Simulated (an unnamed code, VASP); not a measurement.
# Cross-check of SrO between VASP and the unnamed code, part 2 of 3

Aim: how closely do two programs agree when they are given the same cell, functional and k mesh?

VASP 6.6.1 and the unnamed code.

So far: Starting point; the unnamed code: relaxation of cell and atoms, r2SCAN with rVV10.

The database entry behind the starting cell differs from later determinations by our own check (about 0.5 % short), so it need not match the best structure at ambient conditions.

## Step 3: VASP: relaxation of cell and atoms, r2SCAN with rVV10

Level of this step: r2SCAN with rVV10; plane waves and PAW (Sr_sv, O) (VASP).

The same cell, functional, mesh and smearing now go to VASP, with its own data sets and cutoff.

Lines of VASP's logs that name or quote its potential files are left out.

The input, INCAR:

```
SYSTEM = SrO
PREC = Accurate
ENCUT = 560
EDIFF = 1E-06
NELM = 100
ISMEAR = -1
SIGMA = 0.05
LREAL = .FALSE.
ALGO = Normal
METAGGA = R2SCAN
LUSE_VDW = .TRUE.
IVDW_NL = 2
BPARAM = 11.95
CPARAM = 0.0093
LASPH = .TRUE.
NBANDS = 14
LORBIT = 11
LWAVE = .FALSE.
LCHARG = .FALSE.
KPAR = 2
IBRION = 2
NSW = 60
ISIF = 3
EDIFFG = -0.01
```

The input, POSCAR:

```
SrO
1.0
    0.0000000000      2.5663000000      2.5663000000
    2.5663000000      0.0000000000      2.5663000000
    2.5663000000      2.5663000000      0.0000000000
Sr O
1 1
Direct
    0.5000000000      0.5000000000      0.5000000000
    0.0000000000      0.0000000000      0.0000000000
```

The input, KPOINTS:

```
Automatic mesh
0
Gamma
8 8 8
0 0 0
```

The projector-augmented-wave data sets are Sr_sv and O (PBE family, release 64).

Started as:

```console
> mpirun -np 2 vasp_std
```

Numbers of over 12 decimals in the logs are rounded to 6 here.

The program printed:

```text
[banner, memory and clock lines left out]
running    2 mpi-ranks, on    1 nodes
 distrk:  each k-point on    1 cores,    2 groups
 distr:  one band on    1 cores,    1 groups

 POSCAR found type information on POSCAR SrO
 POSCAR found :  2 types and       2 ions
|                                                                             |
|               ----> ADVICE to this user running VASP <----                  |
|                                                                             |
|     You have switched on vdW-DFT.                                           |
|     This routine was written and supplied by Jiri Klimes. We recommend      |
|     that you carefully read and cite the following publications:            |
|       J. Klimes, D.R. Bowler, A. Michelides                                 |
|          J. Phys.: Cond Matt. 22 022201 (2010)                              |
|       J. Klimes, D.R. Bowler, A. Michelides                                 |
|          Phys. Rev. B. 83, 195131 (2011)                                    |
|     and references therein.                                                 |
|                                                                             |

|                                                                             |
|               ----> ADVICE to this user running VASP <----                  |
|                                                                             |
|     You enforced a specific xc type in the INCAR file but a different       |
|     [... a line on the potential file left out ...]
|     I HOPE YOU KNOW WHAT YOU ARE DOING!                                     |
|                                                                             |

 LDA part: xc-table for (None), standard interpolation
 POSCAR, INCAR and KPOINTS ok, starting setup
 FFT: planning ... GRIDC
 FFT: planning ... GRID_SOFT
 FFT: planning ... GRID
 WAVECAR not read
 entering main loop
       N       E                     dE             d eps       ncg     rms          rms(c)
Total rVV10 correction in eV:      0.3386418    16.0591380
Total rVV10 correction in eV:      0.3386418    16.0591380
DAV:   1     0.505056911624E+02    0.50506E+02   -0.84741E+03   812   0.117E+03
DAV:   2    -0.300317265603E+02   -0.80537E+02   -0.73726E+02  1112   0.238E+02
DAV:   3    -0.342780064651E+02   -0.42463E+01   -0.42207E+01  1320   0.470E+01
DAV:   4    -0.343111936964E+02   -0.33187E-01   -0.33181E-01   944   0.376E+00
DAV:   5    -0.343116099542E+02   -0.41626E-03   -0.41623E-03  1074   0.299E-01    0.163E+01
Total rVV10 correction in eV:      0.3669513    16.0591376
Total rVV10 correction in eV:      0.3669513    16.0591376
DAV:   6    -0.265277558722E+02    0.77839E+01   -0.46889E+00  1064   0.181E+01    0.153E+01
Total rVV10 correction in eV:      0.3751667    16.0591377
Total rVV10 correction in eV:      0.3751667    16.0591377
DAV:   7    -0.266464026399E+02   -0.11865E+00   -0.22007E-01   824   0.423E+00    0.870E+00
Total rVV10 correction in eV:      0.3880620    16.0591377
Total rVV10 correction in eV:      0.3880620    16.0591377
DAV:   8    -0.266619476438E+02   -0.15545E-01   -0.10659E-01   824   0.351E+00    0.834E-01
Total rVV10 correction in eV:      0.3932155    16.0591377
Total rVV10 correction in eV:      0.3932155    16.0591377
DAV:   9    -0.266567468599E+02    0.52008E-02   -0.22016E-02  1024   0.139E+00    0.271E-01
Total rVV10 correction in eV:      0.3931735    16.0591377
Total rVV10 correction in eV:      0.3931735    16.0591377
DAV:  10    -0.266569377475E+02   -0.19089E-03   -0.20093E-03   904   0.445E-01    0.132E-01
Total rVV10 correction in eV:      0.3940987    16.0591377
Total rVV10 correction in eV:      0.3940987    16.0591377
DAV:  11    -0.266571184395E+02   -0.18069E-03   -0.27612E-04   844   0.180E-01    0.632E-02
Total rVV10 correction in eV:      0.3941676    16.0591377
Total rVV10 correction in eV:      0.3941676    16.0591377
DAV:  12    -0.266571179236E+02    0.51591E-06   -0.37091E-05   926   0.526E-02    0.163E-02
Total rVV10 correction in eV:      0.3941570    16.0591377
Total rVV10 correction in eV:      0.3941570    16.0591377
DAV:  13    -0.266571154790E+02    0.24446E-05   -0.10032E-05   910   0.318E-02    0.971E-03
Total rVV10 correction in eV:      0.3941686    16.0591377
Total rVV10 correction in eV:      0.3941686    16.0591377
DAV:  14    -0.266571149354E+02    0.54355E-06   -0.81057E-07   442   0.978E-03
Total rVV10 correction in eV:      0.3941706    16.0591377
Total rVV10 correction in eV:      0.3941706    16.0591377
Total rVV10 correction in eV:      0.3941753    16.0591377
Total rVV10 correction in eV:      0.3941753    16.0591377
   1 F= -.26657115E+02 E0= -.26657115E+02  d E =-.266571E+02
 curvature:   0.00 expect dE= 0.000E+00 dE for cont linesearch  0.000E+00
 trial: gam= 0.00000 g(F)=  0.381E-63 g(S)=  0.399E-02 ort = 0.000E+00 (trialstep = 0.100E+01)
 search vector abs. value=  0.399E-02
 bond charge predicted
       N       E                     dE             d eps       ncg     rms          rms(c)
Total rVV10 correction in eV:      0.3937411    16.0591377
Total rVV10 correction in eV:      0.3937411    16.0591377
DAV:   1    -0.266866997237E+02   -0.29584E-01   -0.62770E-01   896   0.694E+00    0.174E+00
Total rVV10 correction in eV:      0.3969776    16.0591378
Total rVV10 correction in eV:      0.3969776    16.0591378
DAV:   2    -0.266633881739E+02    0.23312E-01   -0.78120E-02  1010   0.240E+00    0.423E-01
Total rVV10 correction in eV:      0.3968925    16.0591378
Total rVV10 correction in eV:      0.3968925    16.0591378
DAV:   3    -0.266589109762E+02    0.44772E-02   -0.62213E-03  1296   0.826E-01    0.299E-01
Total rVV10 correction in eV:      0.3974198    16.0591378
Total rVV10 correction in eV:      0.3974198    16.0591378
DAV:   4    -0.266578895802E+02    0.10214E-02   -0.43321E-03  1396   0.487E-01    0.207E-01
Total rVV10 correction in eV:      0.3975453    16.0591378
Total rVV10 correction in eV:      0.3975453    16.0591378
DAV:   5    -0.266580707810E+02   -0.18120E-03   -0.18705E-04  1182   0.141E-01    0.655E-02
Total rVV10 correction in eV:      0.3975730    16.0591378
Total rVV10 correction in eV:      0.3975730    16.0591378
DAV:   6    -0.266581138414E+02   -0.43060E-04   -0.19190E-04  1290   0.936E-02    0.214E-02
Total rVV10 correction in eV:      0.3976109    16.0591378
Total rVV10 correction in eV:      0.3976109    16.0591378
DAV:   7    -0.266581104475E+02    0.33939E-05   -0.54854E-06   866   0.253E-02    0.513E-03
Total rVV10 correction in eV:      0.3976179    16.0591378
Total rVV10 correction in eV:      0.3976179    16.0591378
DAV:   8    -0.266581106926E+02   -0.24516E-06   -0.18642E-07   472   0.397E-03
Total rVV10 correction in eV:      0.3976135    16.0591378
Total rVV10 correction in eV:      0.3976135    16.0591378
Total rVV10 correction in eV:      0.3976189    16.0591378
Total rVV10 correction in eV:      0.3976189    16.0591378
   2 F= -.26658111E+02 E0= -.26658111E+02  d E =-.995757E-03
 trial-energy change:   -0.000996  1 .order   -0.001006   -0.003988    0.001975
 step:   0.6664(harm=  0.6688)  dis= 0.00000  next Energy=   -26.658441 (dE=-0.133E-02)
 bond charge predicted
       N       E                     dE             d eps       ncg     rms          rms(c)
Total rVV10 correction in eV:      0.3977638    16.0591378
Total rVV10 correction in eV:      0.3977638    16.0591378
DAV:   1    -0.266616476100E+02   -0.35372E-02   -0.69927E-02   896   0.232E+00    0.612E-01
Total rVV10 correction in eV:      0.3966740    16.0591378
Total rVV10 correction in eV:      0.3966740    16.0591378
DAV:   2    -0.266590162374E+02    0.26314E-02   -0.85191E-03  1004   0.797E-01    0.140E-01
Total rVV10 correction in eV:      0.3967034    16.0591378
Total rVV10 correction in eV:      0.3967034    16.0591378
DAV:   3    -0.266585041919E+02    0.51205E-03   -0.69377E-04  1322   0.274E-01    0.873E-02
Total rVV10 correction in eV:      0.3965311    16.0591378
Total rVV10 correction in eV:      0.3965311    16.0591378
DAV:   4    -0.266583952947E+02    0.10890E-03   -0.47202E-04  1402   0.161E-01    0.610E-02
Total rVV10 correction in eV:      0.3964886    16.0591378
Total rVV10 correction in eV:      0.3964886    16.0591378
DAV:   5    -0.266584269094E+02   -0.31615E-04   -0.23894E-05  1208   0.494E-02    0.160E-02
Total rVV10 correction in eV:      0.3964868    16.0591378
Total rVV10 correction in eV:      0.3964868    16.0591378
DAV:   6    -0.266584342692E+02   -0.73598E-05   -0.16789E-05  1310   0.310E-02    0.733E-03
Total rVV10 correction in eV:      0.3964749    16.0591378
Total rVV10 correction in eV:      0.3964749    16.0591378
DAV:   7    -0.266584354206E+02   -0.11514E-05   -0.71823E-07   546   0.926E-03    0.235E-03
Total rVV10 correction in eV:      0.3964721    16.0591378
Total rVV10 correction in eV:      0.3964721    16.0591378
DAV:   8    -0.266584352932E+02    0.12741E-06   -0.74955E-08   412   0.201E-03
Total rVV10 correction in eV:      0.3964749    16.0591378
Total rVV10 correction in eV:      0.3964749    16.0591378
Total rVV10 correction in eV:      0.3964722    16.0591378
Total rVV10 correction in eV:      0.3964722    16.0591378
   3 F= -.26658435E+02 E0= -.26658435E+02  d E =-.132036E-02
 curvature:  -0.33 expect dE=-0.541E-07 dE for cont linesearch -0.541E-07
 trial: gam=-0.00633 g(F)=  0.946E-60 g(S)=  0.162E-06 ort = 0.254E-04 (trialstep = 0.933E+00)
 search vector abs. value=  0.107E-09
 reached required accuracy - stopping structural energy minimisation
```

From OUTCAR (step 3):

```text
ion  position               nearest neighbor table
   1  0.500  0.500  0.500-   2 2.57   2 2.57   2 2.57   2 2.57   2 2.57   2 2.57
   2  0.000  0.000  0.000-   1 2.57   1 2.57   1 2.57   1 2.57   1 2.57   1 2.57

  LATTYP: Found a face centered cubic cell.
 ALAT       =     5.1326000000

 Subroutine GETGRP returns: Found 48 space group operations
 (whereof 48 operations were pure point group operations)

The static configuration has the point symmetry O_h .

 Found     29 irreducible k-points:

   k-points           NKPTS =     29   k-points in BZ     NKDIM =     29   number of bands    NBANDS=     14

   dimension x,y,z NGX =    28 NGY =   28 NGZ =   28
   dimension x,y,z NGXF=    56 NGYF=   56 NGZF=   56

   ENCUT  =  560.0 eV  41.16 Ry    6.42 a.u.   7.00  7.00  7.00*2*pi/ulx,y,z

   NELECT =      16.0000    total number of electrons

 k-points in reciprocal lattice and weights: Automatic mesh
   0.00000000  0.00000000  0.00000000       0.002
   0.12500000  0.00000000  0.00000000       0.016
   0.25000000  0.00000000  0.00000000       0.016
   0.37500000  0.00000000  0.00000000       0.016
   0.50000000  0.00000000  0.00000000       0.008
   0.12500000  0.12500000  0.00000000       0.012
   0.25000000  0.12500000  0.00000000       0.047
   0.37500000  0.12500000  0.00000000       0.047
   0.50000000  0.12500000  0.00000000       0.047
[...]
-0.37500000  0.50000000  0.12500000       0.023
  -0.25000000  0.50000000  0.25000000       0.012

 average (electrostatic) potential at core
       1 -41.0623       2 -74.4131

 E-fermi :   2.2918

 k-point     1 :       0.0000    0.0000    0.0000
  band No.  band energies     occupation
    ...
      4     -13.1908      2.00000
      5     -13.1908      2.00000
      6       1.2906      2.00000
      7       1.2906      2.00000
      8       1.2906      2.00000
      9       5.8372      0.00000
     10       8.0378      0.00000
     11       8.0378      0.00000
     12       8.0378      0.00000
     13      10.3676      0.00000
    ...

 k-point     2 :       0.1250    0.0000    0.0000
  band No.  band energies     occupation
    ...
      4     -13.2022      2.00000
      5     -12.9559      2.00000
      6       0.8611      2.00000
      7       1.0986      2.00000
      8       1.0986      2.00000
      9       6.5233      0.00000
     10       7.8691      0.00000
     11       8.3490      0.00000
     12       8.3490      0.00000
     13      10.7776      0.00000
    ...

 k-point     3 :       0.2500    0.0000    0.0000
  band No.  band energies     occupation
    ...
      4     -13.2294      2.00000
      5     -12.5675      2.00000
      6       0.0544      2.00000
      7       0.6807      2.00000
      8       0.6807      2.00000
      9       7.7769      0.00000
     10       8.0702      0.00000
     11       9.1947      0.00000
     12       9.1947      0.00000
     13      11.8078      0.00000
    ...

  Total        0.0014954      0.0014954      0.0014954      0.0000000     -0.0000000      0.0000000
  in kB        0.0700827      0.0700827      0.0700827      0.0000000     -0.0000000      0.0000000
  external PRESSURE =       0.0700827 kB  Pullay stress =       0.0000000 kB

  energy-cutoff  :      560.00
  volume of cell :       34.19
      direct lattice vectors                 reciprocal lattice vectors
     0.000000000  2.575983950  2.575983950    -0.194100588  0.194100588  0.194100588
     2.575983950  0.000000000  2.575983950     0.194100588 -0.194100588  0.194100588
     2.575983950  2.575983950 -0.000000000     0.194100588  0.194100588 -0.194100588

 POSITION                                       TOTAL-FORCE (eV/Angst)
 -----------------------------------------------------------------------------------
      2.57598      2.57598      2.57598        -0.000000      0.000000      0.000000
      0.00000      0.00000     -0.00000         0.000000     -0.000000     -0.000000
 -----------------------------------------------------------------------------------
    total drift:                                0.000000      0.000000      0.000000

  FREE ENERGIE OF THE ION-ELECTRON SYSTEM (eV)
  ---------------------------------------------------
  free  energy   TOTEN  =       -26.6584352932 eV

  energy  without entropy=      -26.6584352931  energy(sigma->0) =      -26.65843529

 reached required accuracy - stopping structural energy minimisation

 total charge
# of ion       s       p       d       tot
------------------------------------------
    1        2.015   5.899   0.238   8.152
    2        1.552   3.444   0.000   4.996
--------------------------------------------------
tot          3.567   9.343   0.238  13.148

[... 3 further parts left out ...]
```

The run keeps the 48 symmetry operations of its start, so it cannot find a distortion of lower symmetry.

## Step 4: Comparison

Known differences besides the PAW data sets themselves: VASP keeps PBE cores, the unnamed code makes them for the functional; both relaxations stop at a tolerance, which leaves soft axes loose, and VASP keeps its plane-wave basis; the cutoff is 500 eV in the unnamed code and 560 eV in VASP; the unnamed code adds a Pulay correction to the stress that steers its cell, VASP none. Total energies have different zeros and are not compared.

Compared:

```
                                         quantity  unnamed  VASP  difference
                                      volume (Å³)   33.96  34.19     -0.66 %
edge a after relaxation, in the typed setting (Å)   3.635  3.643     -0.22 %
```

The walks stopped with 0.00 GPa left in the unnamed code and 0.01 GPa in VASP; each walk ends within a tolerance, so the volume difference is uncertain by about these residues over the bulk modulus, most in soft cells.

(Continued in part 3 of 3.)

[Lines on the potential files, build, host, timing and source positions are cut from VASP's logs without a mark.]

[Logs are printed without paths, hosts, clocks, repeated set-up lines and the standing remarks that a program may print on its own settings, such as how far it seeks lower states.]

[Hosts, paths, dates, database ids (printed as entryN), source tags and the programs' standing remarks are cut or masked in the printed files.]
